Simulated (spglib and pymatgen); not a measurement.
InAg₃(PO₄)₂ in C2/m

Space group C2/m (No. 12); a = 8.8406 Å, b = 5.6100 Å, c = 7.4572 Å, α = γ = 90.00°, β = 94.19°

```tsv
atom	site	symmetry	x	y	z
In	2a	2/m	0.0000	0.0000	0.0000
Ag	4i	m	0.3317	0.0000	0.3207
Ag	2c	2/m	0.5000	0.5000	0.5000
P	4i	m	0.1613	0.5000	0.2095
O	4i	m	0.2441	0.0000	0.6071
O	4i	m	0.2626	0.5000	0.0504
O	8j	1	0.0545	0.2752	0.2034
```

Expand the sites to the full conventional cell.

28 atoms, in fractional coordinates:

| atom | x | y | z |
|---|---|---|---|
| In | 0.0000 | 0.0000 | 0.0000 |
| In | 0.5000 | 0.5000 | 0.0000 |
| Ag | 0.1683 | 0.5000 | 0.6793 |
| Ag | 0.3317 | 0.0000 | 0.3207 |
| Ag | 0.6683 | 0.0000 | 0.6793 |
| Ag | 0.8317 | 0.5000 | 0.3207 |
| Ag | 0.0000 | 0.0000 | 0.5000 |
| Ag | 0.5000 | 0.5000 | 0.5000 |
| P | 0.1613 | 0.5000 | 0.2095 |
| P | 0.3387 | 0.0000 | 0.7905 |
| P | 0.6613 | 0.0000 | 0.2095 |
| P | 0.8387 | 0.5000 | 0.7905 |
| O | 0.2441 | 0.0000 | 0.6071 |
| O | 0.2559 | 0.5000 | 0.3929 |
| O | 0.7441 | 0.5000 | 0.6071 |
| O | 0.7559 | 0.0000 | 0.3929 |
| O | 0.2374 | 0.0000 | 0.9496 |
| O | 0.2626 | 0.5000 | 0.0504 |
| O | 0.7374 | 0.5000 | 0.9496 |
| O | 0.7626 | 0.0000 | 0.0504 |
| O | 0.0545 | 0.2752 | 0.2034 |
| O | 0.0545 | 0.7248 | 0.2034 |
| O | 0.4455 | 0.2248 | 0.7966 |
| O | 0.4455 | 0.7752 | 0.7966 |
| O | 0.5545 | 0.2248 | 0.2034 |
| O | 0.5545 | 0.7752 | 0.2034 |
| O | 0.9455 | 0.2752 | 0.7966 |
| O | 0.9455 | 0.7248 | 0.7966 |

Coordinates from mp-555746 of the Materials Project (computed, not measured). (spglib and pymatgen; tolerance 0.01 Å.)
